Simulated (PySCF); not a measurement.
Na₃, SMILES [Na][Na][Na] (connectivity only; charge and spin as stated), neutral, multiplicity 2.

The structure is a stationary point at B3LYP-D3(BJ)/def2-TZVP.

Two levels are set side by side: PBE/def2-TZVPD (PySCF) and ωB97X/def2-TZVPD (PySCF). Same geometry, gas phase. Differences are taken from unrounded values.

```csv
quantity,ωB97X
α-spin orbital gap (eV),3.97
β-spin orbital gap (eV),4.42
dipole moment (D),0.81
mean polarisability (bohr³),456.3
```

Question: What does PBE give, and how far is it from ωB97X? (The exact figures need the calculation; the answer reports its results.)

Answer: 
| quantity | PBE | PBE minus ωB97X |
|---|---|---|
| α-spin orbital gap (eV) | 0.68 | -3.28 |
| β-spin orbital gap (eV) | 1.43 | -2.99 |
| dipole moment (D) | 0.15 | -0.66 |
| mean polarisability (bohr³) | 412.5 | -43.8 |

Rough cost on one machine, each run with all the roots and properties that it gave: ωB97X against PBE within a factor of 2.
